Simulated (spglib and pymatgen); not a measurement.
```yaml
crystal:
  lattice:
    - [5.77081, -1.96311, 0.00000]
    - [5.77081, 1.96311, 0.00000]
    - [-0.07115, 0.00000, 8.39426]
  atoms:
    - { symbol: Ce, position: [0.22806, 0.22806, 0.80817] }
    - { symbol: Ce, position: [0.77194, 0.77194, 0.19183] }
    - { symbol: Cr, position: [0.00000, 0.00000, 0.50000] }
    - { symbol: Cr, position: [0.50000, 0.50000, 0.00000] }
    - { symbol: Se, position: [0.35452, 0.35452, 0.46423] }
    - { symbol: Se, position: [0.64548, 0.64548, 0.53577] }
    - { symbol: Se, position: [0.05220, 0.05220, 0.20334] }
    - { symbol: Se, position: [0.94780, 0.94780, 0.79666] }
    - { symbol: O, position: [0.67244, 0.67244, 0.93699] }
    - { symbol: O, position: [0.32756, 0.32756, 0.06301] }
```

Q: Write the same structure as an XYZ file.

A: 
```xyz
10
Lattice="5.7708 -1.9631 0.0000 5.7708 1.9631 0.0000 -0.0711 0.0000 8.3943" Properties=species:S:1:pos:R:3 pbc="T T T"
Ce     2.5747     0.0000     6.7840
Ce     8.8958     0.0000     1.6103
Cr    -0.0356     0.0000     4.1971
Cr     5.7708     0.0000     0.0000
Se     4.0587     0.0000     3.8969
Se     7.4118     0.0000     4.4974
Se     0.5880     0.0000     1.7069
Se    10.8825     0.0000     6.6874
O      7.6944     0.0000     7.8653
O      3.7761     0.0000     0.5289
```

Coordinates from mp-19375 of the Materials Project (computed, not measured). (spglib and pymatgen; tolerance 0.01 Å.)
